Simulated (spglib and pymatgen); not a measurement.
## ZrTi(NiH₃)₂: a form to analyse

The cell below is in an arbitrary setting: basis, origin, orientation and order of atoms are not standard.

```
CELL_PARAMETERS angstrom
      6.69199    -0.92606    -1.47507
      0.65791    -0.43052     6.87007
      2.63637    -1.48894   -10.74292
ATOMIC_POSITIONS crystal
  H  0.19909 0.30202 0.92283
  H  0.71349 0.78762 0.40843
  H  0.80519 0.69592 0.93943
  H  0.68979 0.81132 0.66563
  H  0.35279 0.14832 0.39183
  H  0.32289 0.17822 0.16563
  Ni 0.82849 0.67262 0.16563
  Ni 0.18989 0.31122 0.66563
  Ti 0.12149 0.37962 0.16563
  Zr 0.90469 0.59642 0.66563
```

Problem. Reduce this cell to its standard setting and name the space group.

Solution. Orthorhombic, point group mm2, Pearson symbol oS20; the primitive cell holds 10 atoms. Sites, in one of the equivalent choices of origin:

Space group Amm2 (No. 38); a = 4.2756 Å, b = 3.4417 Å, c = 10.3101 Å, α = β = γ = 90.00°

| atom | site | symmetry | x | y | z |
|---|---|---|---|---|---|
| Zr | 2a | mm2 | 0.0000 | 0.0000 | 0.8581 |
| Ti | 2b | mm2 | 0.5000 | 0.5000 | 0.6413 |
| Ni | 2b | mm2 | 0.5000 | 0.5000 | 0.9343 |
| Ni | 2a | mm2 | 0.0000 | 0.0000 | 0.5729 |
| H | 4c | .m. | 0.2572 | 0.0000 | 0.3065 |
| H | 4c | .m. | 0.2738 | 0.0000 | 0.6838 |
| H | 2b | mm2 | 0.5000 | 0.5000 | 0.4399 |
| H | 2a | mm2 | 0.0000 | 0.0000 | 0.0730 |

Structure: Materials Project mp-1215245, relaxed with DFT. (spglib and pymatgen; tolerance 0.01 Å.)
